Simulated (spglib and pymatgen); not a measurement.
A powder of NaCNO is trigonal.

Simulated powder pattern, Cu Kα, λ = 1.54184 Å (kinematic, ideal powder, no thermal factors, no anomalous dispersion; the 18 strongest lines at most, above 1 %, up to 2θ = 90°):

```tsv
2θ (°)	I/Imax (%)
17.51	4.2
28.68	9.3
30.47	100
36.86	11
41.08	22
49.65	31
50.93	13
53.05	2.6
59.38	10
63.41	1.9
66.34	3.9
68.43	4.4
73.88	3.1
75.01	2.1
76.67	1.7
80.97	6.7
87.20	3.0
89.13	1.9
```

Problem. Assign Miller indices and find the cell.

Solution. Centring R, a = b = 3.673 Å, c = 15.195 Å, α = β = 90.00°, γ = 120.00°. Lines: 17.51° (0003), 28.68° (1 0 -1 1), 30.47° (0 1 -1 2), 36.86° (1 0 -1 4), 41.08° (0 1 -1 5), 49.65° (1 1 -2 0), 50.93° (1 0 -1 7), 53.05° (1 1 -2 3), 59.38° (2 0 -2 2), 63.41° (0 2 -2 4), 66.34° (2 0 -2 5), 68.43° (1 0 -1 10), 73.88° (0 2 -2 7), 75.01° (0 0 0 12), 76.67° (1 1 -2 9), 80.97° (1 2 -3 2), 87.20° (1 2 -3 5), 89.13° (0 2 -2 10). The structure behind the pattern has space group R3m, hexagonal axes (No. 160); the lines alone need not fix it.

Coordinates from mp-546500 of the Materials Project (computed, not measured). By spglib and pymatgen, symprec 0.01 Å.
